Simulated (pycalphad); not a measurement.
CALPHAD calculation (pycalphad, COST 507 light-alloy database (1999)), 1 atm. The database dates from 1999; later assessments differ in places, in temperatures and in the compounds included. Phase fractions are per mole of atoms. Kinetics are ignored, which matters at the lower temperatures.

Q: Give the equilibrium state of Ta-53.65Ti (wt.%) at 602 °C.

A: 
```
T = 875.00 K, P = 101325 Pa, N = 1 mol of atoms
G = -39215 J/mol, H = 18682 J/mol, S = 66.17 J/(mol K)  (SER reference)
chemical potentials (J/mol): Ta -48435, Ti -37108
phase             fraction      x(Ta)      x(Ti)
HCP_A3              0.6733     0.0335     0.9665
BCC_A2              0.3267     0.5003     0.4997
```

Q: Give the equilibrium state of Ta-53.65Ti (wt.%) at 1877 °C.

A: 
```
T = 2150.00 K, P = 101325 Pa, N = 1 mol of atoms
G = -149074 J/mol, H = 80165 J/mol, S = 106.62 J/(mol K)  (SER reference)
chemical potentials (J/mol): Ta -170212, Ti -144244
phase             fraction      x(Ta)      x(Ti)
LIQUID              0.9277     0.1786     0.8214
BCC_A2              0.0723     0.2810     0.7190
```

BCC_A2 is bcc; HCP_A3 is hcp.
